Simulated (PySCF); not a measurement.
C₄H₄BrF, SMILES CC(Br)=C=CF. Geometry optimised at PBE-D3(BJ)/def2-SVP. The structure was generated by enumeration, and PubChem lists no compound with its InChIKey, so it may never have been made.

**Question.** Give the equilibrium geometry at PBE-D3(BJ)/def2-SVP (PySCF confirms it by a frequency run) as bond lengths and angles. (Estimate from the structure and the level; the computed values follow.)

**Answer.** 
Atoms: C1 C2 Br3 C4 C5 F6 H7 H8 H9 H10. Bond lengths (Å): C1–C2 1.499, C1–H7 1.107, C1–H8 1.109, C1–H9 1.109, C2–Br3 1.939, C2–C4 1.315, C4–C5 1.319, C5–F6 1.348, C5–H10 1.105. Angles (°): C2–C1–H7 110.4, C2–C1–H8 110.4, C2–C1–H9 110.4, H7–C1–H8 109.3, H7–C1–H9 109.1, H8–C1–H9 107.2, C1–C2–Br3 113.7, C1–C2–C4 127.6, Br3–C2–C4 118.7, C2–C4–C5 177.6, C4–C5–F6 123.6, C4–C5–H10 124.1, F6–C5–H10 112.3.
Charge 0, spin multiplicity 1.
